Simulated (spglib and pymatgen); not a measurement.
# Rb₆O: one structure

Space group P6₃/m (No. 176); a = 8.522 Å, b = 8.522 Å, c = 30.677 Å, α = 90.00°, β = 90.00°, γ = 120.00°

```tsv
atom	site	symmetry	x	y	z
Rb	12i	1	0.3171	0.3898	0.1397
Rb	6h	m..	0.0867	0.4323	0.2500
Rb	2b	-3..	0.0000	0.0000	0.0000
Rb	4f	3..	0.6667	0.3333	0.0164
O	4f	3..	0.3333	0.6667	0.1870
```

Compute the powder pattern for Cu Kα radiation (λ = 1.54184 Å).

Simulated powder pattern, Cu Kα, λ = 1.54184 Å (kinematic, ideal powder, no thermal factors, no anomalous dispersion; the 30 strongest lines at most, above 1 %, up to 2θ = 90°):

| 2θ (°) | d (Å) | I/Imax (%) | hkl |
|---|---|---|---|
| 5.76 | 15.339 | 26 | (0002) |
| 11.99 | 7.380 | 15 | (1 0 -1 0) |
| 12.34 | 7.175 | 72 | (1 0 -1 1) |
| 13.31 | 6.650 | 10 | (1 0 -1 2) |
| 17.34 | 5.113 | 11 | (0006) |
| 18.81 | 4.718 | 12 | (1 0 -1 5) |
| 21.05 | 4.220 | 10 | (1 1 -2 1) |
| 21.65 | 4.105 | 65 | (1 1 -2 2) |
| 22.61 | 3.933 | 59 | (1 1 -2 3) |
| 23.20 | 3.835 | 51 | (0008) |
| 23.61 | 3.768 | 12 | (1 0 -1 7) |
| 23.89 | 3.725 | 57 | (1 1 -2 4) |
| 24.29 | 3.664 | 14 | (2 0 -2 1) |
| 25.45 | 3.500 | 100 | (1 1 -2 5) |
| 27.25 | 3.273 | 15 | (1 1 -2 6) |
| 34.21 | 2.621 | 56 | (2 1 -3 4)+(1 2 -3 4) |
| 35.35 | 2.539 | 15 | (2 1 -3 5)+(1 2 -3 5) |
| 35.87 | 2.504 | 22 | (2 0 -2 9) |
| 36.08 | 2.490 | 28 | (1 1 -2 10) |
| 36.53 | 2.460 | 28 | (3 0 -3 0) |
| 36.70 | 2.449 | 24 | (2 1 -3 6)+(1 2 -3 6) |
| 40.70 | 2.217 | 12 | (3 0 -3 6) |
| 41.85 | 2.159 | 21 | (1 2 -3 9)+(2 1 -3 9) |
| 42.86 | 2.110 | 11 | (2 2 -4 2) |
| 43.72 | 2.071 | 16 | (3 0 -3 8) |
| 43.86 | 2.064 | 22 | (1 1 -2 13) |
| 49.49 | 1.842 | 16 | (4 0 -4 1) |
| 53.15 | 1.723 | 17 | (2 1 -3 14)+(1 2 -3 14) |
| 55.59 | 1.653 | 13 | (3 2 -5 4)+(2 3 -5 4) |
| 61.12 | 1.516 | 11 | (3 2 -5 9)+(2 3 -5 9) |

The structure is the DFT-relaxed one (GGA, GGA+U or r2SCAN) of Materials Project entry mp-540855. Worked out with spglib and pymatgen to 0.01 Å.
